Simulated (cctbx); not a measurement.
**Accept or mend?**

Cell a = 6.1110 Å, b = 14.1460 Å, c = 8.2420 Å, α = 90.00°, β = 90.00°, γ = 90.00°; space group Amm2 (no. 38).

The data are simulated with cctbx, not measured: Mo Kα, λ = 0.71073 Å, to d = 0.84 Å, 95 % of the full sphere, strongest reflection 20000 counts, noise from counting, a 6 % proportional error and a noise floor of 15 counts (s.d.); no absorption, and some extinction, which the refinements don't model.

An anisotropic refinement with weights 1/σ² prints:

```text
Rint 0.039, 61 unique reflections to 2.01 A
cycle     R1     wR2    GooF  max shift (A)
   1  0.0220  0.0555   2.809   0.02212
  12  0.0110  0.0292   1.479   0.00068
final R1 0.0109 wR2 0.0291 GooF 1.473  parameters 49  data/parameter 1.2
atom        x        y        z      Ueq    occ   su(xyz)  su(Uiso or U11)
Ce1    0.00000  0.37963  0.38899   0.0214  1.000  0.00810  0.1337
Ce2    0.00000  0.00000  0.25616   0.0188  1.000  0.00744  0.4398  NPD
Ce3    0.50000  0.62268  0.62378   0.0023  1.000  0.00861  0.0901  NPD
Sc1    0.50000  0.00000  0.74641   0.0337  1.000  0.04828  1.2119  NPD
Sc2    0.24444  0.83556  0.50139   0.0184  1.000  0.03109  0.0950  NPD
Si1    0.00000  0.70203  0.69498   0.0409  1.000  0.04149  0.7389  NPD
Si2    0.00000  0.00000  0.60867   0.0705  1.000  0.07173  0.6955  NPD
Si3    0.50000  0.80770  0.80520   0.0582  1.000  0.06610  0.7982  NPD
Si4    0.50000  0.00000  0.40251   0.0050  1.000  0.05191  0.9047  NPD
difference map: max 0.07 min -0.07 rms 0.02
Q1    0.5000  0.0000  0.1574    2    0.07  1.76 A from Ce3
Q2    0.0000  0.0000  0.8471    2    0.07  1.74 A from Ce1
Q3    0.0000  0.1339  0.6406    4    0.07  1.91 A from Si2
Q4    0.0000  0.0000  0.4333    2    0.06  1.45 A from Si2
Q5    0.2502  0.1688  0.0031    8    0.06  1.92 A from Ce1
Q6    0.5000  0.1265  0.3848    4    0.05  1.80 A from Si4
```

**Question.** Can this result stand? If not, what is the likely fault?

Mend it. The fault: data cut at low resolution. Against the right model at the same level, R1 goes from 0.0187 to 0.0109 and GooF from 0.94 to 1.47 and Ce2, Ce3, Sc1, Sc2, Si1, Si2, Si3 and Si4 go non-positive-definite. The atoms are right, but there are too few data for the parameters: R1 flatters and the s.u.s grow. Data per parameter fall from 14.7 to 1.2.

The compound is Ce5Sc5Si6. The right model at the same level gives:

```text
Rint 0.043, 721 unique reflections to 0.84 A
cycle     R1     wR2    GooF  max shift (A)
   1  0.0240  0.0592   1.255   0.00902
   3  0.0187  0.0445   0.944   0.00011
final R1 0.0187 wR2 0.0445 GooF 0.944  parameters 49  data/parameter 14.7
atom        x        y        z      Ueq    occ   su(xyz)  su(Uiso or U11)
Ce1    0.00000  0.38001  0.38859   0.0193  1.000  0.00011  0.0003
Ce2    0.00000  0.00000  0.25688   0.0152  1.000  0.00014  0.0003
Ce3    0.50000  0.62301  0.62307   0.0139  1.000  0.00010  0.0003
Sc1    0.50000  0.00000  0.74967   0.0209  1.000  0.00077  0.0013
Sc2    0.24582  0.83364  0.50213   0.0219  1.000  0.00029  0.0006
Si1    0.00000  0.69984  0.69437   0.0231  1.000  0.00043  0.0016
Si2    0.00000  0.00000  0.60780   0.0276  1.000  0.00067  0.0021
Si3    0.50000  0.80739  0.80483   0.0285  1.000  0.00046  0.0016
Si4    0.50000  0.00000  0.40197   0.0293  1.000  0.00072  0.0021
Flack x: 0.00(3)
Hooft y: -0.020(39)  Bijvoet pairs: 331
difference map: max 0.56 min -0.65 rms 0.15
Q1    0.5000  0.0000  0.5084    2    0.58  0.88 A from Si4
Q2    0.5000  0.1151  0.6346    4    0.54  1.78 A from Si3
Q3    0.0739  0.0000  0.8654    4    0.51  1.77 A from Ce1
Q4    0.0000  0.0611  0.4375    4    0.47  1.65 A from Si2
Q5    0.5000  0.0000  0.1543    2    0.45  1.76 A from Ce3
Q6    0.5000  0.0641  0.9413    4    0.44  1.71 A from Ce3
```

Isotropic U is held between 0.0001 and 1 Å² by the program, and listed peak heights are interpolated, so they can pass the grid's maximum.

This is a model crystal, built by substitution and not relaxed, with assumed displacement parameters.

What the underlying runs cost (cctbx, Ce5Sc5Si6), all on 1 thread of Arm Neoverse N1, shared host:

| run | wall time |
| --- | --- |
| refinement | 0.6 s |
| refinement (altered settings) | 0.91 s |

[Middle refinement cycles are left out of these outputs.]

[Logs are printed without paths, hosts, clocks, repeated set-up lines and the standing remarks that a program may print on its own settings, such as how far it seeks lower states.]
